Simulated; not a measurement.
Energy from pressure between two volumes: NaF (I4mm, 2 atoms in the cell)

```xyz
2
Lattice="0.0000 2.3219 2.3219 2.3219 0.0000 2.3219 2.3219 2.3219 0.0000" Properties=species:S:1:pos:R:3 pbc="T T T"
Na     0.0000     0.0000     0.0500
F      2.3219     2.3219     2.3219
```

Method: PBE (plane waves, PAW).

Settings: basis.ecutwfc = 1010 eV; kpoints.mp_grid.grid = 9 9 9; hamiltonian.xc = pbe; hamiltonian.pseudopotentials = {kind: paw} (the program's default PAW files); scf.occupations.method = fermi_dirac; scf.occupations.width = 0.01 eV. This cutoff ends a ladder whose last two steps agree within 1 meV/atom.

The second cell is the first with its lattice scaled by 0.98, at the same fractional positions.

The starting cell has typed, rounded lattice constants, without a prior relaxation at this level. Its lattice was rescaled by up to half a per cent. One atom was moved a little off its site on purpose. The program's pressure includes its estimate of the finite-basis (Pulay) stress.

| cell | volume (Å³/atom) | pressure (GPa) | F less the first cell's (meV/atom) |
|---|---|---|---|
| first | 12.5186 | 1.86 | 0.00 |
| second | 11.7824 | 5.53 | ? |

### Question
Estimate the energy of the second cell from the pressures, and the bulk modulus between the two volumes.

### Answer
With P = −dF/dV, the trapezoid gives ΔF ≈ −(P₁ + P₂)/2 · ΔV = −(3.695 GPa) · (-0.7362 Å³) = 16.98 meV/atom (1 eV/Å³ = 160.22 GPa). The modulus at fixed fractional positions is B = −ΔP/Δln V = 61 GPa, a mean over the interval; zero pressure lies outside it, so this is not the modulus at equilibrium. P(V) is curved, so the trapezoid lies high by about |ΔV|³·B·(1 + B′)/(12·V̄²) = 0.43 meV/atom for an assumed B′ = 4, which leaves 16.55 meV/atom. The runs gave 16.53 meV/atom, a miss of 0.02 meV/atom. Cases were kept where this miss is small, so the page shows the method and is no test of it.

Left out of this page: 15 runs of the series outside the window shown, repeating another row's setting, or not comparable.

Keys are those of the program.
